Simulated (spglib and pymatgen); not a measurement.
Input:

```xyz
30
Lattice="6.9321 0.0000 0.0000 3.2669 6.7514 0.0000 0.8245 2.3982 7.7247" Properties=species:S:1:pos:R:3 pbc="T T T"
K      7.5381     5.4558     6.6479
K      3.4853     3.6938     1.0768
K      6.9415     4.6258     2.4132
K      4.0819     4.5238     5.3115
Zn     5.9261     1.2846     1.8153
Zn     5.0973     7.8650     5.9094
H      9.7390     7.5903     7.0774
H      1.2844     1.5593     0.6473
H      9.5786     7.3367     5.5062
H      1.4448     1.8129     2.2185
H      3.9524     0.8128     0.3955
H      7.0711     8.3368     7.3292
H      6.0855     3.0040     7.2381
H      4.9380     6.1456     0.4867
H      5.7050     2.3620     4.0308
H      5.3184     6.7876     3.6940
H      4.2102     2.0487     3.5480
H      6.8133     7.1009     4.1768
H      7.4735     2.9489     4.9948
H      3.5499     6.2007     2.7299
H      9.0832     6.1107     3.4947
H      1.9402     3.0389     4.2301
N      7.8006     2.1016     1.4198
N      3.2228     7.0480     6.3049
N      4.7897     1.3276     0.0834
N      6.2337     7.8220     7.6413
N      5.0691     2.5280     3.2367
N      5.9543     6.6216     4.4881
N      9.4732     6.1003     2.5414
N      1.5502     3.0493     5.1833
```

Q: Find the space group, the conventional cell and the occupied Wyckoff positions.

A: Triclinic, point group -1, Pearson symbol aP30; the primitive cell holds 30 atoms. Sites, in one of the equivalent choices of origin:

Space group P-1 (No. 2); a = 6.9321 Å, b = 7.5002 Å, c = 8.1304 Å, α = 71.96°, β = 84.18°, γ = 64.18°

```
atom  site  symmetry       x       y       z
----  ----  --------  ------  ------  ------
K       2i         1  0.2517  0.4976  0.1394
K       2i         1  0.3064  0.4258  0.6876
Zn      2i         1  0.7766  0.1068  0.2350
H       2i         1  0.0805  0.2012  0.0838
H       2i         1  0.0958  0.1665  0.2872
H       2i         1  0.5159  0.1022  0.0512
H       2i         1  0.2864  0.8879  0.0630
H       2i         1  0.6834  0.1645  0.5218
H       2i         1  0.4866  0.1403  0.4593
H       2i         1  0.0964  0.7929  0.3534
H       2i         1  0.0943  0.2556  0.5476
N       2i         1  0.9875  0.2460  0.1838
N       2i         1  0.5988  0.1928  0.0108
N       2i         1  0.5751  0.2256  0.4190
N       2i         1  0.0433  0.2133  0.6710
```

The structure is the DFT-relaxed one (GGA, GGA+U or r2SCAN) of Materials Project entry mp-722979. Analysis: spglib and pymatgen, 0.01 Å.
